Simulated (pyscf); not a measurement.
PySCF, gas phase, ωB97X-D3(BJ)/def2-SVP geometries. Correlated levels are frozen-core, on RHF or UHF. ΔMP2 is the change of the MP2 total energy from the triple- to the quadruple-zeta basis.

Q: How much does it cost (ΔH, 298 K, CCSD(T)/def2-TZVPP + ΔMP2(QZVPP)) to split F–C≡C–Cl at its C–Cl bond into •C≡C–F + Cl•?

A: C–Cl to •C≡C–F + Cl•: 107.2 kcal/mol. The radicals are drawn with the spin at the cut bond; how far it spreads was not checked. The CCSD(T) − MP2 part came from the unnamed code, without density fitting, on the same reference. Left out: the spin-orbit lowering of Cl.
